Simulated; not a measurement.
We look at the strain energy of TeO2, cell A over cell B. The value is E(A) − E(B), in meV per atom.

A: TeO2 (P2₁2₁2₁), 12 atoms in the cell, strained: lattice held at the given values, k-point mesh 6×6×4 on the run's own vectors.
```yaml
crystal:
  lattice:
    - [4.89826, 0.00000, 0.00000]
    - [0.00000, 4.75348, 0.00000]
    - [0.00000, 0.00000, 7.65414]
  atoms:
    - { symbol: Te, position: [0.02395, 0.02162, 0.99929] }
    - { symbol: Te, position: [0.47605, 0.52162, 0.75071] }
    - { symbol: Te, position: [0.97605, 0.97838, 0.49929] }
    - { symbol: Te, position: [0.52395, 0.47838, 0.25071] }
    - { symbol: O, position: [0.24589, 0.14459, 0.19072] }
    - { symbol: O, position: [0.36879, 0.76328, 0.93894] }
    - { symbol: O, position: [0.75411, 0.85541, 0.69072] }
    - { symbol: O, position: [0.63121, 0.23672, 0.43894] }
    - { symbol: O, position: [0.74589, 0.35541, 0.05928] }
    - { symbol: O, position: [0.86879, 0.73672, 0.31106] }
    - { symbol: O, position: [0.25411, 0.64459, 0.55928] }
    - { symbol: O, position: [0.13121, 0.26328, 0.81106] }
```

B: TeO2 (P4₃2₁2), 12 atoms in the cell, k-point mesh 8×8×6 on the run's own vectors.
```
CELL_PARAMETERS angstrom
      4.99606     0.00000     0.00000
      0.00000     4.99606     0.00000
      0.00000     0.00000     7.65396
ATOMIC_POSITIONS crystal
  Te 0.03454 0.03454 0.00000
  Te 0.46546 0.53454 0.75000
  Te 0.96546 0.96546 0.50000
  Te 0.53454 0.46546 0.25000
  O  0.25555 0.14583 0.18973
  O  0.35417 0.75555 0.93973
  O  0.74445 0.85417 0.68973
  O  0.64583 0.24445 0.43973
  O  0.75555 0.35417 0.06027
  O  0.85417 0.74445 0.31027
  O  0.24445 0.64583 0.56027
  O  0.14583 0.25555 0.81027
```

Plane-wave PAW calculations with the program, its PAW set soft_1, cutoff 420 eV, 500 eV for r2SCAN. The structures are at rest with PBE, within the held lattices; other levels are single points on them. HSE06 runs on coarser k-point meshes, mended by the PBE difference between the two meshes. Neutral cells; Fermi-Dirac smearing of at most 0.05 eV in the solids, energies taken to zero width. The lattices are those relaxed with PBE or held as stated, so at other levels the solids can be strained, which adds to the spread. A dispersion term (D3(BJ), or D4 for r2SCAN) was computed beside these levels and is taken off wherever the name lacks it. Space groups of crystals are read within 0.01 Å. Nuclei at rest; no vibrational terms. The structures are the rest points that the relaxations reached, not proven lowest. The runs are scalar-relativistic, without spin-orbit coupling.

Levels: PBE, PBE+D3(BJ), RPBE, r2SCAN, HSE06, HSE06+D3(BJ).

Question: Do the levels agree on which is lower?

Answer: TeO2 (P4₃2₁2) (B): PBE (10), RPBE (27); TeO2 (P2₁2₁2₁) (A): PBE+D3(BJ) (-7), r2SCAN (-7), HSE06+D3(BJ) (-18); too close to call: HSE06 (-1) (values in meV/atom; within 2 meV/atom of zero counts as too close to call). The levels shown span 45 meV/atom, from HSE06+D3(BJ) (-18) to RPBE (27). They disagree on the sign.
